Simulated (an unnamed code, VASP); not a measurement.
# Cross-check of AlN between VASP and the unnamed code, part 2 of 3

Wanted: the spread between two codes on one cell, functional and k mesh. The cell is taken from a series of VASP runs on this material, whose earlier steps may have relaxed, scaled or displaced it; both programs get it as it stands.

VASP 6.6.1 and the unnamed code.

So far: Set-up; the unnamed code: zone-centre phonons, LDA.

## (3) VASP: zone-centre phonons, LDA

Level of this step: LDA; plane waves and PAW (Al, N) (VASP).

The same cell, functional (in two slightly different forms), mesh and smearing now go to VASP, with its own data sets and cutoff.

Lines of VASP's logs that name or quote its potential files are left out.

Contents of INCAR:

```
SYSTEM = AlN
PREC = Accurate
ENCUT = 520
EDIFF = 1E-08
NELM = 100
ISMEAR = 0
SIGMA = 0.03
LREAL = .FALSE.
ALGO = Normal
GGA = CA
NBANDS = 14
LORBIT = 11
LWAVE = .FALSE.
LCHARG = .FALSE.
KPAR = 8
IBRION = 6
NFREE = 2
POTIM = 0.015
NSW = 1
ISIF = 2
```

Contents of POSCAR:

```
AlN
1.0
    3.0917057947      0.0000000000      0.0000000000
   -1.5458528973      2.6774957593      0.0000000000
    0.0000000000      0.0000000000      4.9487592084
Al N
2 2
Direct
    0.6666666667      0.3333333333      0.5015356645
    0.3333333333      0.6666666667      0.0015356645
    0.6666666667      0.3333333333      0.8834643355
    0.3333333333      0.6666666667      0.3834643355
```

Contents of KPOINTS:

```
Automatic mesh
0
Gamma
12 12 6
0 0 0
```

PAW data sets: Al and N (LDA family, release 64).

Command:

```bash
mpirun -np 8 vasp_std
```

Numbers of over 12 decimals in the logs are rounded to 6 here.

Output:

```text
[banner, memory and clock lines left out]
running    8 mpi-ranks, on    1 nodes
 distrk:  each k-point on    1 cores,    8 groups
 distr:  one band on    1 cores,    1 groups

 POSCAR found type information on POSCAR AlN
 POSCAR found :  2 types and       4 ions
|                                                                             |
|           W    W    AA    RRRRR   N    N  II  N    N   GGGG   !!!           |
|           W    W   A  A   R    R  NN   N  II  NN   N  G    G  !!!           |
|           W    W  A    A  R    R  N N  N  II  N N  N  G       !!!           |
|           W WW W  AAAAAA  RRRRR   N  N N  II  N  N N  G  GGG   !            |
|           WW  WW  A    A  R   R   N   NN  II  N   NN  G    G                |
|           W    W  A    A  R    R  N    N  II  N    N   GGGG   !!!           |
|                                                                             |
|     For optimal performance we recommend to set                             |
|       NCORE = 2 up to number-of-cores-per-socket                            |
|     NCORE specifies how many cores store one orbital (NPAR=cpu/NCORE).      |
|     This setting can greatly improve the performance of VASP for DFT.       |
|     The default, NCORE=1 might be grossly inefficient on modern             |
|     multi-core architectures or massively parallel machines. Do your        |
|     Unfortunately you need to use the default for GW and RPA                |
|     calculations (for HF NCORE is supported but not extensively tested      |
|     yet).                                                                   |
|                                                                             |

 LDA part: xc-table for (Slater(with rela. corr.)+CA(PZ))
 , standard interpolation
 POSCAR, INCAR and KPOINTS ok, starting setup
 FFT: planning ... GRIDC
 FFT: planning ... GRID_SOFT
 FFT: planning ... GRID
 WAVECAR not read
 entering main loop
       N       E                     dE             d eps       ncg     rms          rms(c)
DAV:   1     0.423655772925E+02    0.42366E+02   -0.74581E+03  2128   0.102E+03
DAV:   2    -0.342798520092E+02   -0.76645E+02   -0.69681E+02  2912   0.194E+02
DAV:   3    -0.379517307943E+02   -0.36719E+01   -0.36571E+01  2872   0.444E+01
DAV:   4    -0.379737982674E+02   -0.22067E-01   -0.22065E-01  2392   0.412E+00
DAV:   5    -0.379740208153E+02   -0.22255E-03   -0.22254E-03  2788   0.410E-01    0.124E+01
DAV:   6    -0.329435384985E+02    0.50305E+01   -0.14193E+01  2494   0.275E+01    0.444E+00
DAV:   7    -0.329012777431E+02    0.42261E-01   -0.72856E-01  2548   0.540E+00    0.282E+00
DAV:   8    -0.328463638905E+02    0.54914E-01   -0.87212E-02  2482   0.263E+00    0.400E-01
DAV:   9    -0.328412548497E+02    0.51090E-02   -0.12652E-02  2788   0.796E-01    0.218E-01
DAV:  10    -0.328414336991E+02   -0.17885E-03   -0.87027E-04  2404   0.203E-01    0.113E-01
DAV:  11    -0.328413778288E+02    0.55870E-04   -0.11272E-04  2770   0.855E-02    0.211E-02
DAV:  12    -0.328413773411E+02    0.48773E-06   -0.23143E-06  2602   0.116E-02    0.534E-03
DAV:  13    -0.328413771702E+02    0.17092E-06   -0.10292E-06  2848   0.768E-03    0.951E-04
DAV:  14    -0.328413771892E+02   -0.19022E-07   -0.17810E-08  2308   0.108E-03    0.133E-03
DAV:  15    -0.328413771880E+02    0.12392E-08   -0.81104E-09  1790   0.709E-04
   1 F= -.32841377E+02 E0= -.32841377E+02  d E =-.459289E-11
[... from here on, the cycles between the ionic steps are left out ...]
   2 F= -.32839531E+02 E0= -.32839531E+02  d E =-.104670E-10
   3 F= -.32839531E+02 E0= -.32839531E+02  d E =-.298962E-25
   4 F= -.32838867E+02 E0= -.32838867E+02  d E =-.431273E-14
   5 F= -.32838985E+02 E0= -.32838985E+02  d E =-.615675E-20
   6 F= -.32839523E+02 E0= -.32839523E+02  d E =-.143980E-22
   7 F= -.32839523E+02 E0= -.32839523E+02  d E =-.675973E-23
   8 F= -.32839141E+02 E0= -.32839141E+02  d E =-.557839E-21
 Finite differences progress:
  Degree of freedom:   4/  4
  Displacement:        1/  2
  Total:               7/  8
 bond charge predicted
       N       E                     dE             d eps       ncg     rms          rms(c)
DAV:   1    -0.328421049689E+02   -0.29643E-02   -0.31236E+00  2800   0.138E+01    0.312E-01
DAV:   2    -0.328399520464E+02    0.21529E-02   -0.21584E-02  3682   0.126E+00    0.142E-01
DAV:   3    -0.328390240359E+02    0.92801E-03   -0.22239E-03  3388   0.453E-01    0.374E-02
DAV:   4    -0.328390395127E+02   -0.15477E-04   -0.44993E-04  3448   0.157E-01    0.225E-02
DAV:   5    -0.328390345363E+02    0.49764E-05   -0.59672E-06  3730   0.238E-02    0.962E-03
DAV:   6    -0.328390338790E+02    0.65729E-06   -0.14104E-06  3220   0.103E-02    0.241E-03
DAV:   7    -0.328390338639E+02    0.15108E-07   -0.14332E-07  3586   0.372E-03    0.109E-03
DAV:   8    -0.328390338623E+02    0.16165E-08   -0.16150E-08  2712   0.144E-03
   9 F= -.32839034E+02 E0= -.32839034E+02  d E =-.123857E-14
 Finite differences progress:
  Degree of freedom:   4/  4
  Displacement:        2/  2
  Total:               8/  8
```

From OUTCAR (step 3):

```text
ion  position               nearest neighbor table
   1  0.667  0.333  0.502-   4 1.88   4 1.88   4 1.88   3 1.89   2 3.05   2 3.05   2 3.05   2 3.05
                             2 3.05   2 3.05
   2  0.333  0.667  0.002-   3 1.88   3 1.88   3 1.88   4 1.89   1 3.05   1 3.05   1 3.05   1 3.05
                             1 3.05   1 3.05
   3  0.667  0.333  0.883-   2 1.88   2 1.88   2 1.88   1 1.89
   4  0.333  0.667  0.383-   1 1.88   1 1.88   1 1.88   2 1.89

  LATTYP: Found a hexagonal cell.
 ALAT       =     3.0917057947
 C/A-ratio  =     1.6006565750

 Subroutine GETGRP returns: Found 12 space group operations
 (whereof  6 operations were pure point group operations)

The static configuration has the point symmetry C_3v.
 The point group associated with its full space group is C_6v.

 Found     76 irreducible k-points:

   k-points           NKPTS =     76   k-points in BZ     NKDIM =     76   number of bands    NBANDS=     14

   dimension x,y,z NGX =    24 NGY =   24 NGZ =   40
   dimension x,y,z NGXF=    48 NGYF=   48 NGZF=   80

   ENCUT  =  520.0 eV  38.22 Ry    6.18 a.u.   5.75  5.75  9.20*2*pi/ulx,y,z

   NELECT =      16.0000    total number of electrons

 k-points in reciprocal lattice and weights: Automatic mesh
   0.00000000  0.00000000  0.00000000       0.001
   0.08333333  0.00000000  0.00000000       0.007
   0.16666667  0.00000000  0.00000000       0.007
   0.25000000  0.00000000  0.00000000       0.007
   0.33333333 -0.00000000  0.00000000       0.007
   0.41666667  0.00000000  0.00000000       0.007
   0.50000000  0.00000000  0.00000000       0.003
   0.08333333  0.08333333  0.00000000       0.007
   0.16666667  0.08333333  0.00000000       0.014
[...]
13      17.4247      0.00000
    ...

 k-point     3 :       0.1667    0.0000    0.0000
  band No.  band energies     occupation
    ...
      4       3.7588      2.00000
      5       4.5829      2.00000
      6       4.8031      2.00000
      7       5.7898      2.00000
      8       5.8851      2.00000
      9      11.7102      0.00000
     10      13.8188      0.00000
     11      15.2039      0.00000
     12      15.8278      0.00000
     13      18.1195      0.00000
    ...

 k-point     4 :       0.2500    0.0000    0.0000
  band No.  band energies     occupation
    ...
      4       2.5591      2.00000
      5       3.6034      2.00000
      6       4.4794      2.00000
      7       5.6132      2.00000
      8       5.6650      2.00000
      9      12.3428      0.00000
     10      13.6514      0.00000
     11      14.1274      0.00000
     12      16.1253      0.00000
     13      17.6574      0.00000
    ...

 k-point     5 :       0.3333   -0.0000    0.0000
  band No.  band energies     occupation
    ...
      4       1.5314      2.00000
      5       2.7178      2.00000
      6       4.1989      2.00000
      7       5.1696      2.00000
      8       5.5263      2.00000
      9      12.2677      0.00000
     10      12.6962      0.00000
     11      14.1041      0.00000
     12      16.3930      0.00000
     13      17.3850      0.00000
    ...

  Total       -0.0884714     -0.0884714      0.2038886     -0.0000000      0.0000000      0.0000000
  in kB       -3.4601113     -3.4601113      7.9740735     -0.0000000      0.0000000      0.0000000
  external PRESSURE =       0.3512836 kB  Pullay stress =       0.0000000 kB

  energy-cutoff  :      520.00
  volume of cell :       40.97
      direct lattice vectors                 reciprocal lattice vectors
     3.091705795  0.000000000  0.000000000     0.323446041  0.186741659  0.000000000
    -1.545852897  2.677495759  0.000000000     0.000000000  0.373483318  0.000000000
     0.000000000  0.000000000  4.948759208     0.000000000  0.000000000  0.202070854

 POSITION                                       TOTAL-FORCE (eV/Angst)
 -----------------------------------------------------------------------------------
      1.54585      0.89250      2.48198        -0.000000     -0.000000     -0.108527
     -0.00000      1.78500      0.00760        -0.000000      0.000000     -0.099542
      1.54585      0.89250      4.35705         0.000000      0.000000      0.314388
     -0.00000      1.78500      1.89767        -0.000000     -0.000000     -0.106319
 -----------------------------------------------------------------------------------
    total drift:                               -0.000000      0.000000     -0.000550

  FREE ENERGIE OF THE ION-ELECTRON SYSTEM (eV)
  ---------------------------------------------------
  free  energy   TOTEN  =       -32.8390338623 eV

  energy  without entropy=      -32.8390338623  energy(sigma->0) =      -32.83903386

 Eigenvectors and eigenvalues of the dynamical matrix
 ----------------------------------------------------

   1 f  =   21.922891 THz   137.745585 2PiTHz  731.268922 cm-1    90.665750 meV
             X         Y         Z           dx          dy          dz
      1.545853  0.892499  2.481979     0.000000    0.000000    0.007382
     -0.000000  1.784997  0.007600     0.000000    0.000000   -0.007382
      1.545853  0.892499  4.372052    -0.000000   -0.000000   -0.707068
     -0.000000  1.784997  1.897673    -0.000000   -0.000000    0.707068

   2 f  =   20.434485 THz   128.393658 2PiTHz  681.621063 cm-1    84.510203 meV
             X         Y         Z           dx          dy          dz
      1.545853  0.892499  2.481979     0.137194    0.389853    0.000000
     -0.000000  1.784997  0.007600     0.137194    0.389853    0.000000
      1.545853  0.892499  4.372052    -0.190461   -0.541218   -0.000000
     -0.000000  1.784997  1.897673    -0.190461   -0.541218   -0.000000

   3 f  =   20.434485 THz   128.393658 2PiTHz  681.621063 cm-1    84.510203 meV
             X         Y         Z           dx          dy          dz
      1.545853  0.892499  2.481979    -0.389853    0.137194   -0.000000
     -0.000000  1.784997  0.007600    -0.389853    0.137194   -0.000000
      1.545853  0.892499  4.372052     0.541218   -0.190461    0.000000
     -0.000000  1.784997  1.897673     0.541218   -0.190461    0.000000

   4 f  =   20.108381 THz   126.344685 2PiTHz  670.743398 cm-1    83.161545 meV
             X         Y         Z           dx          dy          dz
      1.545853  0.892499  2.481979    -0.127059   -0.361059   -0.000000
     -0.000000  1.784997  0.007600     0.127059    0.361059   -0.000000
      1.545853  0.892499  4.372052    -0.197363   -0.560839    0.000000
     -0.000000  1.784997  1.897673     0.197363    0.560839    0.000000

   5 f  =   20.108381 THz   126.344685 2PiTHz  670.743398 cm-1    83.161545 meV
             X         Y         Z           dx          dy          dz
      1.545853  0.892499  2.481979     0.361059   -0.127059    0.000000
     -0.000000  1.784997  0.007600    -0.361059    0.127059    0.000000
      1.545853  0.892499  4.372052     0.560839   -0.197363   -0.000000
     -0.000000  1.784997  1.897673    -0.560839    0.197363   -0.000000

   6 f  =   18.710561 THz   117.561921 2PiTHz  624.117129 cm-1    77.380627 meV
             X         Y         Z           dx          dy          dz
      1.545853  0.892499  2.481979    -0.000000   -0.000000    0.413298
     -0.000000  1.784997  0.007600     0.000000    0.000000    0.413298
      1.545853  0.892499  4.372052    -0.000000   -0.000000   -0.573746
     -0.000000  1.784997  1.897673     0.000000    0.000000   -0.573746

   7 f  =   16.593385 THz   104.259315 2PiTHz  553.495757 cm-1    68.624697 meV
             X         Y         Z           dx          dy          dz
      1.545853  0.892499  2.481979     0.000000    0.000000   -0.707068
     -0.000000  1.784997  0.007600    -0.000000   -0.000000    0.707068
      1.545853  0.892499  4.372052     0.000000    0.000000   -0.007382
     -0.000000  1.784997  1.897673    -0.000000   -0.000000    0.007382

   8 f  =    7.174966 THz    45.081639 2PiTHz  239.331095 cm-1    29.673261 meV
             X         Y         Z           dx          dy          dz
      1.545853  0.892499  2.481979    -0.197375   -0.560835   -0.000000
     -0.000000  1.784997  0.007600     0.197375    0.560835    0.000000
      1.545853  0.892499  4.372052     0.127067    0.361057    0.000000
     -0.000000  1.784997  1.897673    -0.127067   -0.361057    0.000000

   9 f  =    7.174966 THz    45.081639 2PiTHz  239.331095 cm-1    29.673261 meV
             X         Y         Z           dx          dy          dz
      1.545853  0.892499  2.481979     0.560835   -0.197375   -0.000000
     -0.000000  1.784997  0.007600    -0.560835    0.197375   -0.000000
      1.545853  0.892499  4.372052    -0.361057    0.127067   -0.000000
     -0.000000  1.784997  1.897673     0.361057   -0.127067   -0.000000

  10 f/i=    0.000129 THz     0.000810 2PiTHz    0.004299 cm-1     0.000533 meV
             X         Y         Z           dx          dy          dz
      1.545853  0.892499  2.481979    -0.000000   -0.000000    0.573746
     -0.000000  1.784997  0.007600    -0.000000   -0.000000    0.573746
      1.545853  0.892499  4.372052    -0.000000   -0.000000    0.413298
     -0.000000  1.784997  1.897673    -0.000000   -0.000000    0.413298

  11 f/i=    0.000475 THz     0.002987 2PiTHz    0.015859 cm-1     0.001966 meV
             X         Y         Z           dx          dy          dz
      1.545853  0.892499  2.481979    -0.530197   -0.219278   -0.000000
     -0.000000  1.784997  0.007600    -0.530197   -0.219278   -0.000000
      1.545853  0.892499  4.372052    -0.381915   -0.157952   -0.000000
     -0.000000  1.784997  1.897673    -0.381915   -0.157952   -0.000000

  12 f/i=    0.000475 THz     0.002987 2PiTHz    0.015859 cm-1     0.001966 meV
             X         Y         Z           dx          dy          dz
      1.545853  0.892499  2.481979    -0.219278    0.530197    0.000000
     -0.000000  1.784997  0.007600    -0.219278    0.530197    0.000000
      1.545853  0.892499  4.372052    -0.157952    0.381915    0.000000
     -0.000000  1.784997  1.897673    -0.157952    0.381915    0.000000

 ELASTIC MODULI CONTR FROM IONIC RELAXATION (kBar)
 Direction    XX          YY          ZZ          XY          YZ          ZX
 --------------------------------------------------------------------------------
 XX        -782.9393    372.6331    455.3065     -0.0000      0.0000      0.0000
 YY         372.6331   -782.9393    455.3065     -0.0000     -0.0000     -0.0000
 ZZ         455.3065    455.3065  -1010.4845      0.0000     -0.0000      0.0000
 XY          -0.0000     -0.0000      0.0000   -577.7862      0.0000     -0.0000
 YZ           0.0000     -0.0000     -0.0000     -0.0000   -158.9107     -0.0000
 ZX           0.0000     -0.0000      0.0000     -0.0000     -0.0000   -158.9107
 --------------------------------------------------------------------------------

 total charge
# of ion       s       p       d       tot
------------------------------------------
    1        0.378   0.462   0.000   0.840
    2        0.378   0.462   0.000   0.840
    3        1.211   2.626   0.000   3.837
    4        1.211   2.626   0.000   3.837
--------------------------------------------------
tot          3.178   6.174   0.000   9.352

[... 1 further part left out ...]
```

CONTCAR:

```
AlN
   1.00000000000000
     3.0917057947000002    0.0000000000000000    0.0000000000000000
    -1.5458528973000001    2.6774957593000002    0.0000000000000000
     0.0000000000000000    0.0000000000000000    4.9487592084000003
  Al              N
     2     2
Direct
     0.6666666667000030    0.3333333332999970    0.5015356644999969
     0.3333333332999970    0.6666666667000030    0.0015356644999969
     0.6666666667000030    0.3333333332999970    0.8804332726884305
     0.3333333332999970    0.6666666667000030    0.3834643355000011
```

The last energy, forces, stress and levels in OUTCAR belong to the last displaced cell, not to the cell of POSCAR.

## (4) Comparison

Known differences besides the potentials themselves: the two LDA forms differ slightly; the cutoff is 420 eV in the unnamed code and 520 eV in VASP; VASP's log shows a relativistic correction to its local exchange, the unnamed code's none; VASP uses finite displacements, the unnamed code perturbation theory. Total energies have different zeros and are not compared.

The two programs side by side:

| quantity | unnamed code | VASP | difference |
| --- | --- | --- | --- |
| optical mode 1 to 2 (cm⁻¹) | 239.6 | 239.3 | +0.11 % |
| optical mode 3 (cm⁻¹) | 551.8 | 553.5 | -0.31 % |
| optical mode 4 (cm⁻¹) | 617.6 | 624.1 | -1.04 % |
| optical mode 5 to 6 (cm⁻¹) | 663.1 | 670.7 | -1.13 % |
| optical mode 7 to 8 (cm⁻¹) | 675.0 | 681.6 | -0.97 % |
| optical mode 9 (cm⁻¹) | 726.9 | 731.3 | -0.60 % |

Modes are paired by rising frequency and degeneracy, not by their patterns, so a pair may still set unlike modes beside each other.

## (5) the unnamed code: relaxation of cell and atoms, r2SCAN with rVV10

The relaxed volume is the usual yardstick between codes: its relative difference is about their pressure difference at one cell divided by the bulk modulus. The cell compared in this pair holds 41.72 Å³, against 40.97 Å³ for the pair before.

The cell is taken from a series of VASP runs on this material, whose earlier steps may have relaxed, scaled or displaced it; both programs get it as it stands.

Contents of input.yaml:

```yaml
crystal:
  lattice:
    - [3.111, 0.0, 0.0]
    - [-1.5555, 2.6942050312, 0.0]
    - [0.0, 0.0, 4.978]
  atoms:
    - { symbol: Al, position: [0.6666666667, 0.3333333333, 0.5] }
    - { symbol: Al, position: [0.3333333333, 0.6666666667, 0.0] }
    - { symbol: "N", position: [0.6666666667, 0.3333333333, 0.885] }
    - { symbol: "N", position: [0.3333333333, 0.6666666667, 0.385] }
hamiltonian:
  xc: r2scan
  pseudopotentials: { kind: paw }
  dispersion: rvv10
kpoints:
  mp_grid: { grid: [12, 12, 6] }
scf:
  occupations: { method: gaussian, width: 0.03 }
relax:
  f_tol: 0.01
  max_steps: 60
  cell: { stress_tol: 0.05 }
output:
  forces: true
  stress: true
  write_density: true
  write_potential: true
  elf: true
  volumetric_format: npy
```

Command:

```bash
dft run input.yaml --threads 4 --pin off --max-ram 9216MiB --backend cpu --events-out ev --progress --plain --runs-dir out
```

Output:

```text
[...]
Crystal: 4 atoms, lattice volume = 41.724 Å³
Basis set: ecut = 500 eV, 1087 PW (Γ), exchange–correlation on 108×108×180 points (64 copies of the dense FFT grid, shifted against one another)
Bands: 12, of which v1, the nominal top of the filled ones, is band 8 counted from 1 (7 counted from 0)
Symmetry: 12 space group operations
[...]
cell:  # Å, volume = 41.4685 Å³
    - [3.103140, 0, 0]
    - [-1.551570, 2.687398, 0]
    - [0, 0, 4.972619]
  atoms:
    - { symbol: Al, position: [0.666667, 0.333333, 0.501674] }
    - { symbol: Al, position: [0.333333, 0.666667, 0.00167398] }
    - { symbol: N, position: [0.666667, 0.333333, 0.883326] }
    - { symbol: N, position: [0.333333, 0.666667, 0.383326] }
[key lines of the parts left out:]
SCF converged after 5 iterations
Free energy (F): -1855.711040 eV
Fermi energy:    9.393662 eV
P = ⅓ Tr σ = 0.0074 GPa (0.074 kbar)
```

Wall time 13 s (4 threads of Arm Neoverse V1, shared host); peak memory 0.55 GiB; 49 s of CPU time.

(Part 2 of 3 ends here.)

[Lines on the potential files, build, host, timing and source positions are cut from VASP's logs without a mark.]

[Logs are printed without paths, hosts, clocks, repeated set-up lines and the standing remarks that a program may print on its own settings, such as how far it seeks lower states.]

[Hosts, paths, dates, database ids (printed as entryN), source tags and the programs' standing remarks are cut or masked in the printed files.]
